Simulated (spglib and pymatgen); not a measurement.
```
CELL_PARAMETERS angstrom
      4.19388     0.00000     0.00000
      0.00000     4.19388     0.00000
      0.00000     0.00000     9.85008
ATOMIC_POSITIONS crystal
  Gd 0.50000 0.00000 0.74548
  Gd 0.00000 0.50000 0.25452
  Si 0.50000 0.00000 0.13330
  Si 0.00000 0.00000 0.50000
  Si 0.50000 0.50000 0.50000
  Si 0.00000 0.50000 0.86670
  Pt 0.50000 0.00000 0.37645
  Pt 0.50000 0.50000 0.00000
  Pt 0.00000 0.00000 0.00000
  Pt 0.00000 0.50000 0.62355
```

### Question
Write the same structure as an XYZ file.

### Answer

```xyz
10
Lattice="4.1939 0.0000 0.0000 0.0000 4.1939 0.0000 0.0000 0.0000 9.8501" Properties=species:S:1:pos:R:3 pbc="T T T"
Gd     2.0969     0.0000     7.3430
Gd     0.0000     2.0969     2.5070
Si     2.0969     0.0000     1.3130
Si     0.0000     0.0000     4.9250
Si     2.0969     2.0969     4.9250
Si     0.0000     2.0969     8.5371
Pt     2.0969     0.0000     3.7081
Pt     2.0969     2.0969     0.0000
Pt     0.0000     0.0000     0.0000
Pt     0.0000     2.0969     6.1420
```

Coordinates from mp-637220 of the Materials Project (computed, not measured). Analysis: spglib and pymatgen, 0.01 Å.
